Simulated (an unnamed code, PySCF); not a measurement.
The pair A = C2H4 (SMILES C=C) (first 6 atoms), B = AsH3 (SMILES [AsH3]); geometry from B3LYP-D3(BJ)/def2-TZVP.
(charge 0, multiplicity 1):
```tsv
atom	x (Å)	y (Å)	z (Å)
C	0.3599	0.4481	0.1643
C	-0.4692	-0.5805	0.0653
H	1.3824	0.3236	0.4994
H	0.0490	1.4562	-0.0819
H	-1.4932	-0.4576	-0.2661
H	-0.1575	-1.5875	0.3151
As	0.0957	-0.3960	3.7496
H	-1.2786	-0.8997	3.3271
H	-0.2935	1.0544	3.4932
H	-0.3180	-0.3120	5.2182
```

Frozen-core correlation. Filled d and f shells under p-block atoms count as core. Rows in 6-31G* carry no dispersion term and start afresh at each structure (6-31G* with six Cartesian d functions); the Pople sets are all-electron and without relativity. MP2/6-31G* freezes PySCF's default core, which leaves 3d correlated.

The values were computed with the unnamed code with Gaussian orbitals; PySCF for 6-31G* rows. Each number belongs to the level named beside it.

Total energies (hartree), monomers frozen at their geometry in the pair:

| structure | B3LYP/6-31G* | MP2/6-31G* | MP2/aug-cc-pVDZ |
|---|---|---|---|
| AB | -2316.0069952 | -2314.1806330 | -2314.3625253 |
| A in the pair's basis | -78.5887627 | -78.2866058 | -78.3285181 |
| B in the pair's basis | -2237.4190965 | -2235.8937972 | -2236.0321027 |
| A | -78.5873541 | -78.2848587 | -78.3279649 |
| B | -2237.4190101 | -2235.8934395 | -2236.0313797 |

Question: Work out the interaction energy without and with the counterpoise correction, and the superposition error, for each level.

Answer: 
E(AB) − E(A) − E(B), times 627.509 kcal/mol, with the monomers in their own basis and then in the pair's basis:
- B3LYP/6-31G*: -0.40 uncorrected, 0.54 corrected; the monomers gain 0.94 kcal/mol from borrowed functions
- MP2/6-31G*: -1.47 uncorrected, -0.14 corrected; the monomers gain 1.32 kcal/mol from borrowed functions
- MP2/aug-cc-pVDZ: -2.00 uncorrected, -1.20 corrected; the monomers gain 0.80 kcal/mol from borrowed functions
